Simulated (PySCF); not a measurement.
Gas-phase reaction: 3 AlBr3 + 2 AlF2 → 5 AlBr + 4 BrF

Computed with PySCF (xtb for GFN2) and rigid-rotor harmonic-oscillator thermochemistry at 1 bar. † marks an energy on the PBE0/def2-TZVP geometry and frequencies; other levels use their own. MP2 freezes the core. Open shells (unrestricted): AlF2 (multiplicity 2); the rest are closed-shell singlets. GFN2 has no spin-polarisation term. Br: all electrons, no relativistic terms. MP2 isn't extrapolated to the basis-set limit.

LDA/def2-TZVP† gives ΔH°(298 K) = 2263 kJ.

Problem. What do ωB97M-V/def2-TZVP†, MP2/def2-TZVPP†, GFN2-xTB give?

Solution. ωB97M-V/def2-TZVP†: 2214 kJ; MP2/def2-TZVPP†: 2471 kJ; GFN2-xTB: 2653 kJ. For scale, ΔH°(298 K) is 2263 kJ at this level, 2214 kJ at ωB97M-V/def2-TZVP†, and runs from 2047 to 2653 kJ over the 20 levels computed.
